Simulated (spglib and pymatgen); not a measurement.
# NdZnAsO: a form to analyse

Space group P4/nmm, origin choice 1 (No. 129); a = 4.0363 Å, b = 4.0363 Å, c = 9.0328 Å, α = 90.00°, β = 90.00°, γ = 90.00°

| atom | site | symmetry | x | y | z |
|---|---|---|---|---|---|
| Nd | 2c | 4mm | 0.5000 | 0.0000 | 0.1307 |
| Zn | 2b | -4m2 | 0.5000 | 0.5000 | 0.5000 |
| As | 2c | 4mm | 0.0000 | 0.5000 | 0.3269 |
| O | 2a | -4m2 | 0.0000 | 0.0000 | 0.0000 |

**Question.** With the formal charges Nd +3, Zn +2, As -3, O -2, give the electrostatic site potentials and the Ewald energy per formula unit.

**Answer.** Ewald energy -119.25 eV per NdZnAsO (-11506 kJ/mol). Potentials: Nd (2c) -30.33 V, Zn (2b) -14.67 V, As (2c) 27.45 V, O (2a) 17.93 V (zero of potential: the cell average). This is the point-charge term alone, without repulsion, polarisation or covalency.

Coordinates from mp-7061 of the Materials Project (computed, not measured). (spglib and pymatgen; tolerance 0.01 Å.)
